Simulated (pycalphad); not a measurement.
Phase fractions of Ta-16.88Al (wt.%)

All values are pycalphad results on the COST 507 light-alloy database (1999) (1 atm), not direct measurements. The data set is of 1999 and partly superseded. Amounts are mole fractions of atoms. Diffusion is slow at the low end, where real alloys seldom reach equilibrium.

```tsv
T (K)	liquid	AL3TA2_H	SIGMA	AL3TA2_L
1850	1.000	-	-	-
1750	-	0.867	0.133	-
1650	-	0.867	0.133	-
1550	-	0.867	0.133	-
1450	-	-	0.132	0.868
1350	-	-	0.130	0.870
1250	-	-	0.127	0.873
1150	-	-	0.125	0.875
1050	-	-	0.123	0.877
950	-	-	?	?
850	-	-	0.119	0.881
750	-	-	?	?
650	-	-	0.115	0.885
550	-	-	0.113	0.887
```

Question: What belongs in the gaps?

Answer: 
- 950, SIGMA: 0.121
- 950, AL3TA2_L: 0.879
- 750, SIGMA: 0.117
- 750, AL3TA2_L: 0.883

Database names, with the compositions (at.%) that they take in these runs: AL3TA2_H: Al 60 Ta 40; SIGMA: Ta 57-61 Al 39-43; AL3TA2_L: Al 60 Ta 40.
